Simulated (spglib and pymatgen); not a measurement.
```cif
data_Dy8Ga24Pd2
_chemical_formula_sum 'Dy8 Ga24 Pd2'
_space_group_name_H-M_alt 'Im-3m'
_space_group_IT_number 229
_space_group_name_Hall '-I 4 2 3'
_cell_length_a 8.54989
_cell_length_b 8.54989
_cell_length_c 8.54989
_cell_angle_alpha 90.000
_cell_angle_beta 90.000
_cell_angle_gamma 90.000
loop_
_atom_site_label
_atom_site_type_symbol
_atom_site_symmetry_multiplicity
_atom_site_Wyckoff_symbol
_atom_site_fract_x
_atom_site_fract_y
_atom_site_fract_z
_atom_site_occupancy
Dy1 Dy 8 c 0.25000 0.25000 0.25000 1
Ga1 Ga 12 d 0.00000 0.25000 0.50000 1
Ga2 Ga 12 e 0.00000 0.00000 0.29762 1
Pd1 Pd 2 a 0.00000 0.00000 0.00000 1
```

What layers does a cut along (211) meet, and what is the surface unit cell?

Surface mesh 7.404 Å × 12.091 Å, angle 90.0°, area 89.53 Å². The stacking repeats (up to a lateral shift) every 3.490 Å. Layers (atoms within 0.1 Å grouped), per mesh:

```
layer  height (Å)       atoms  gap to next (Å)
-----  ----------  ----------  ---------------
1            0.00  Dy2 Ga2 Pd             0.87
2            0.87         Ga2             0.17
3            1.04         Ga2             0.37
4            1.41          Ga             0.33
5            1.75         Dy2             0.33
6            2.08          Ga             0.37
7            2.45         Ga2             0.17
8            2.62         Ga2             0.87
```

Coordinates from mp-1188432 of the Materials Project (computed, not measured). Analysis: spglib and pymatgen, 0.01 Å.
